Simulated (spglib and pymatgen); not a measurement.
Input:

```
CELL_PARAMETERS angstrom
      5.78093     3.33762     3.89943
     -5.78093     3.33762     3.89943
      0.00000    -6.67525     3.89943
ATOMIC_POSITIONS crystal
  Rb 0.63284 0.25000 0.86716
  Rb 0.36715 0.75000 0.13285
  Rb 0.86716 0.63284 0.25000
  Rb 0.13284 0.36716 0.75000
  Rb 0.25000 0.86715 0.63285
  Rb 0.75000 0.13285 0.36716
  Sc 0.00000 0.00000 0.00000
  Sc 0.50000 0.50000 0.50000
  H  0.37662 0.16185 0.42402
  H  0.62338 0.83815 0.57598
  H  0.42402 0.37662 0.16185
  H  0.57598 0.62338 0.83815
  H  0.16185 0.42402 0.37662
  H  0.83815 0.57598 0.62338
  H  0.07598 0.33815 0.12338
  H  0.92402 0.66185 0.87662
  H  0.33815 0.12338 0.07598
  H  0.66185 0.87662 0.92402
  H  0.12338 0.07598 0.33815
  H  0.87662 0.92402 0.66185
  O  0.40953 0.23387 0.53782
  O  0.59047 0.76613 0.46218
  O  0.53782 0.40953 0.23387
  O  0.46218 0.59047 0.76613
  O  0.23387 0.53782 0.40953
  O  0.76613 0.46218 0.59047
  O  0.96218 0.26613 0.09047
  O  0.03782 0.73387 0.90953
  O  0.26613 0.09047 0.96218
  O  0.73387 0.90953 0.03782
  O  0.09047 0.96218 0.26613
  O  0.90953 0.03782 0.73387
```

Problem. Reduce this cell to its standard setting and name the space group.

Solution. Trigonal, point group -3m, Pearson symbol hR32; the primitive cell holds 32 atoms. Sites, in one of the equivalent choices of origin:

Space group R-3c, hexagonal axes (No. 167); a = b = 11.562 Å, c = 11.698 Å, α = β = 90.00°, γ = 120.00°

```
atom  site  symmetry       x       y       z
----  ----  --------  ------  ------  ------
Rb     18e        .2  0.3828  0.3828  0.2500
Sc      6b       -3.  0.0000  0.0000  0.0000
H      36f         1  0.1590  0.1032  0.1792
O      36f         1  0.1599  0.1441  0.1063
```

Structure: Materials Project mp-541483, relaxed with DFT. Analysis: spglib and pymatgen, 0.01 Å.
